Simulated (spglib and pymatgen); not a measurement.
## Na₂CaV₄O₁₂: one structure

Space group P4/nbm, origin choice 1 (No. 125); a = b = 10.551 Å, c = 5.060 Å, α = β = γ = 90.00°

| atom | site | symmetry | x | y | z |
|---|---|---|---|---|---|
| Na | 4f | ..2/m | 0.2500 | 0.2500 | 0.5000 |
| Ca | 2b | 422 | 0.5000 | 0.5000 | 0.5000 |
| V | 8k | .2. | 0.0000 | 0.2767 | 0.0000 |
| O | 16n | 1 | 0.1894 | 0.0653 | 0.2425 |
| O | 8m | ..m | 0.1217 | 0.3783 | 0.1460 |

Problem. Treat the ions as point charges Na +1, Ca +2, V +5, O -2: what are the Madelung potentials and the lattice sum per formula unit?

Solution. Ewald energy -874.11 eV per Na2CaV4O12 (-84338 kJ/mol). Potentials: Na (4f) -14.57 V, Ca (2b) -27.96 V, V (8k) -50.81 V, O (16n) 23.86 V, O (8m) 33.15 V (zero of potential: the cell average). This is the point-charge term alone, without repulsion, polarisation or covalency.

Coordinates from mp-17968 of the Materials Project (computed, not measured). By spglib and pymatgen, symprec 0.01 Å.
